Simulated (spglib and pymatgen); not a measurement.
```cif
data_Rb4S14Sb8
_chemical_formula_sum 'Rb4 Sb8 S14'
_space_group_name_H-M_alt 'P-1'
_space_group_IT_number 2
_space_group_name_Hall '-P 1'
_cell_length_a 7.80225
_cell_length_b 9.63214
_cell_length_c 11.53630
_cell_angle_alpha 80.281
_cell_angle_beta 85.436
_cell_angle_gamma 77.113
loop_
_atom_site_label
_atom_site_type_symbol
_atom_site_symmetry_multiplicity
_atom_site_Wyckoff_symbol
_atom_site_fract_x
_atom_site_fract_y
_atom_site_fract_z
_atom_site_occupancy
Rb1 Rb 2 i 0.26670 0.66930 0.11210 1
Rb2 Rb 2 i 0.42320 0.26580 0.55900 1
Sb1 Sb 2 i 0.02790 0.05560 0.34100 1
Sb2 Sb 2 i 0.83730 0.43570 0.18450 1
Sb3 Sb 2 i 0.27090 0.13750 0.95280 1
Sb4 Sb 2 i 0.49810 0.18780 0.23130 1
S1 S 2 i 0.79970 0.12770 0.15490 1
S2 S 2 i 0.35680 0.32830 0.04900 1
S3 S 2 i 0.55060 0.43410 0.28660 1
S4 S 2 i 0.77820 0.01200 0.47080 1
S5 S 2 i 0.02220 0.31190 0.35170 1
S6 S 2 i 0.54770 0.06720 0.84320 1
S7 S 2 i 0.13510 0.32400 0.77740 1
```

**Question.** How many optical modes are there at Γ, of which symmetry, and which show in IR and Raman spectra?

**Answer.** Point group -1, 26 atoms in the primitive cell, 78 modes. Γ = 39Ag + 39Au. Acoustic: 3Au. IR active: 36Au. Raman active: 39Ag. Silent: none. (Labels as in phonopy's character tables, standard setting.)

Structure: Materials Project mp-561051, relaxed with DFT. Analysis: spglib and pymatgen, 0.01 Å.
